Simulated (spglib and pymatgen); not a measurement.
```cif
data_Co9S6Sn6
_chemical_formula_sum 'Co9 Sn6 S6'
_space_group_name_H-M_alt 'R-3m :H'
_space_group_IT_number 166
_space_group_name_Hall '-R 3 2"'
_cell_length_a 5.36236
_cell_length_b 5.36236
_cell_length_c 13.01747
_cell_angle_alpha 90.000
_cell_angle_beta 90.000
_cell_angle_gamma 120.000
loop_
_atom_site_label
_atom_site_type_symbol
_atom_site_symmetry_multiplicity
_atom_site_Wyckoff_symbol
_atom_site_fract_x
_atom_site_fract_y
_atom_site_fract_z
_atom_site_occupancy
Co1 Co 9 d 0.50000 0.50000 0.50000 1
Sn1 Sn 3 b 0.00000 0.00000 0.50000 1
Sn2 Sn 3 a 0.00000 0.00000 0.00000 1
S1 S 6 c 0.00000 0.00000 0.28046 1
```

Problem. Do the factor-group analysis of the Γ-point phonons.

Solution. Point group -3m, 7 atoms in the primitive cell, 21 modes. Γ = A1g + Eg + A1u + 5A2u + 6Eu. Acoustic: A2u + Eu. IR active: 4A2u + 5Eu. Raman active: A1g + Eg. Silent: A1u. (Labels as in phonopy's character tables, standard setting.)

Coordinates from mp-19807 of the Materials Project (computed, not measured). By spglib and pymatgen, symprec 0.01 Å.
